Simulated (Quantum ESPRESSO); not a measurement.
Field gradients of RbCl from the PAW reconstruction of the field gradient on a scalar-relativistic PBE ground state (a modified build of Quantum ESPRESSO, JTH datasets). The input of pw.x:

```
&CONTROL
  calculation = 'scf'
  prefix = 'x'
  pseudo_dir = './pseudo'
  outdir = './out'
  tprnfor = .true.
/
&SYSTEM
  ibrav = 0
  nat = 2
  ntyp = 2
  ecutwfc = 50
  ecutrho = 200
  occupations = 'fixed'
  nbnd = 12
/
&ELECTRONS
  conv_thr = 1e-11
/
ATOMIC_SPECIES
Rb 85.468 Rb.GGA_PBE-JTH.UPF
Cl 35.450 Cl.GGA_PBE-JTH.UPF
CELL_PARAMETERS angstrom
    3.916290150000     0.000000000000     0.000000000000
    0.000000000000     3.916290150000     0.000000000000
    0.000000000000     0.000000000000     3.975329700000
ATOMIC_POSITIONS crystal
Rb     0.000000000000     0.000000000000     0.000000000000
Cl     0.500000000000     0.500000000000     0.500000000000
K_POINTS automatic
6 6 6 0 0 0
```
The cell was made here from a computed Materials Project entry: strained by +1 % along the cube axis and by -0.5 % across it, atoms relaxed (PBE without dispersion, pw.x of Quantum ESPRESSO, symmetry kept). The parent is RbCl in Pm-3m; whether this form has been observed was not checked. Stability against distortions was not tested.

Vzz is the sum of three terms, each taken along its main axis: the smooth valence density, the ions (nucleus and frozen core) with the augmentation charges of all other spheres, and the all-electron minus smooth density in the atom's own sphere. The split hangs on the datasets.  Cores are frozen. Against all-electron runs on small test molecules, this scheme's |Vzz| missed by −3 to −9 % on Cl. Rb had no test against all-electron runs.

| site | smooth valence density | ions and other spheres | own sphere | Vzz (a.u.) |
|---|---|---|---|---|
| Rb (atom 1) | 0.000 | -0.001 | ? | ? |
| Cl (atom 2) | 0.001 | 0.001 | ? | ? |

**Question.** What belongs in the gaps?

**Answer.** 
- Rb (atom 1), own sphere: -0.042
- Rb (atom 1), Vzz (a.u.): -0.044
- Cl (atom 2), own sphere: 0.030
- Cl (atom 2), Vzz (a.u.): 0.032
